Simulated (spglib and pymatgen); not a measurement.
Space group R-3m, hexagonal axes (No. 166); a = b = 4.9470 Å, c = 36.0370 Å, α = β = 90.00°, γ = 120.00°

```tsv
atom	site	symmetry	x	y	z
Gd	6c	3m	0.0000	0.0000	0.0509
Gd	6c	3m	0.0000	0.0000	0.1473
Ni	6c	3m	0.0000	0.0000	0.2784
Ni	6c	3m	0.0000	0.0000	0.3879
Ni	18h	.m	0.5000	0.5000	0.1097
Ni	9e	.2/m	0.0000	0.5000	0.0000
Ni	3b	-3m	0.0000	0.0000	0.5000
```

### Question
Do the factor-group analysis of the Γ-point phonons.

### Answer
Point group -3m, 18 atoms in the primitive cell, 54 modes. Γ = 6A1g + A2g + 7Eg + 2A1u + 9A2u + 11Eu. Acoustic: A2u + Eu. IR active: 8A2u + 10Eu. Raman active: 6A1g + 7Eg. Silent: A2g + 2A1u. (Labels as in phonopy's character tables, standard setting.)

Coordinates from mp-669713 of the Materials Project (computed, not measured). Analysis: spglib and pymatgen, 0.01 Å.
